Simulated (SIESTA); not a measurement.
A self-consistent single point of CuI (R3m, 2 atoms in the cell) with SIESTA.

Level of theory: GGA PBEsol, numerical atomic orbitals DZP, PseudoDojo PBEsol standard norm-conserving potentials (rewritten from UPF to PSML) in SIESTA.

The change in words: lattice scaled by 0.98; kgrid.MonkhorstPack: 7 7 7 → 8 8 8. Reference geometry:
```
CELL_PARAMETERS angstrom
      0.00000     3.04013     3.04013
      3.04013     0.00000     3.04013
      3.04013     3.04013     0.00000
ATOMIC_POSITIONS crystal
  Cu 0.00475 0.00475 0.00475
  I  0.25000 0.25000 0.25000
```

Reference input (self-consistent single point, DFT, GGA PBEsol, numerical atomic orbitals DZP, PseudoDojo PBEsol standard norm-conserving potentials (rewritten from UPF to PSML)): XC.functional = GGA; XC.authors = PBEsol; potentials = PseudoDojo PBEsol standard; PAO.BasisSize = DZP; PAO.EnergyShift = 0.005 Ry; MeshCutoff = 300 Ry; kgrid.MonkhorstPack = 7 7 7; OccupationFunction = FD; ElectronicTemperature = 0.05 eV; MaxSCFIterations = 150; SCF.Mixer.Method = Pulay; SCF.Mixer.Weight = 0.1. This run's input differs from it in these lines:

```diff
@@ -12,5 +12,5 @@
 %block LatticeVectors
-     0.000000000    5.745003635    5.745003635
-     5.745003635    0.000000000    5.745003635
-     5.745003635    5.745003635    0.000000000
+     0.000000000    5.630104507    5.630104507
+     5.630104507    0.000000000    5.630104507
+     5.630104507    5.630104507    0.000000000
 %endblock LatticeVectors
@@ -18,4 +18,4 @@
 %block AtomicCoordinatesAndAtomicSpecies
-     0.054554555    0.054554555    0.054554555  1
-     2.872501817    2.872501817    2.872501817  2
+     0.053463472    0.053463472    0.053463472  1
+     2.815052253    2.815052253    2.815052253  2
 %endblock AtomicCoordinatesAndAtomicSpecies
@@ -28,5 +28,5 @@
 %block kgrid.MonkhorstPack
-    7   0   0  0.0
-    0   7   0  0.0
-    0   0   7  0.0
+    8   0   0  0.0
+    0   8   0  0.0
+    0   0   8  0.0
 %endblock kgrid.MonkhorstPack
```

Output (repeated stretches shortened):

```
        iscf     Eharris(eV)        E_KS(eV)     FreeEng(eV)     dDmax    Ef(eV) dHmax(eV)
   scf:    1    -5406.149596    -5474.803809    -5474.811084  1.054023  0.422536 41.239544
   scf:    2    -5520.007439    -5504.650702    -5504.650705  1.348909 -1.437144 11.591410
   scf:    3    -5507.653523    -5506.438313    -5506.438313  0.185672 -1.922693  4.864327
   scf:    4    -5504.708642    -5506.200910    -5506.200910  0.383152 -3.101428  6.271257
   scf:    5    -5506.941012    -5506.613781    -5506.613781  0.103415 -2.860357  3.396019
   [... 4 lines left out ...]
   scf:   10    -5506.781073    -5506.781073    -5506.781073  0.000018 -2.462981  0.000044
   scf:   11    -5506.781073    -5506.781073    -5506.781073  0.000024 -2.462956  0.000374
   scf:   12    -5506.781073    -5506.781073    -5506.781073  0.000015 -2.463004  0.000079
   scf:   13    -5506.781073    -5506.781073    -5506.781073  0.000004 -2.463003  0.000020
SCF Convergence by DM+H criterion
max |DM_out - DM_in|         :     0.0000039526
max |H_out - H_in|      (eV) :     0.0000198175
SCF cycle converged after 13 iterations

Using DM_out to compute the final energy and forces

siesta: E_KS(eV) =            -5506.7811

siesta: E_KS - E_eggbox =     -5506.7811

siesta: Atomic forces (eV/Ang):
     1   -0.123861   -0.123861   -0.123860
     2    0.123445    0.123445    0.123445
   Tot   -0.000415   -0.000415   -0.000415
   Max    0.123861
   Res    0.123653    sqrt( Sum f_i^2 / 3N )
   Max    0.123861    constrained

Stress tensor Voigt[x,y,z,yz,xz,xy] (kbar):       -4.45       -4.45       -4.45       -5.60       -5.60       -5.60
(Free)E + p*V (eV/cell)    -5506.6343
Target enthalpy (eV/cell)    -5506.7811

siesta: Program's energy decomposition (eV):
siesta: FreeEng =     -5506.781073

   [... lines left out ...]
siesta: Cell volume =         52.891120 Ang**3
siesta:           4.44566978         -1.02817190  kBar
   [... lines left out ...]
               5s      5s      5py     5pz     5px     5py     5pz     5px
               5Pdxy   5Pdyz   5Pdz2   5Pdxz   5Pdx2-y2
   2  6.691   1.658   0.125   1.364   1.364   1.364   0.200   0.200   0.200
              0.044   0.044   0.042   0.044   0.042

mulliken: Qtot =       26.000

Mulliken Atomic Populations:
Atom #   charge [q] valence [e]  Species
     1    -0.308856   19.308856  Cu
     2     0.308856    6.691144  I
 Total     0.000000
```

The run converged in 13 iterations. Against the reference run the free energy goes down by 13.9 meV/atom, the pressure goes from -2.25 to 0.44 GPa, the largest force goes from 0.162 to 0.215 eV/Å and the gap on the mesh goes from 1.690 to 1.980 eV.

The starting cell has typed, rounded lattice constants, without a prior relaxation at this level. Its lattice was rescaled by up to half a per cent. One atom was moved a little off its site on purpose. For this run, on top of that: lattice scaled by 0.98. Spin-orbit coupling is off. Values carry the incompleteness of an atom-centred basis.
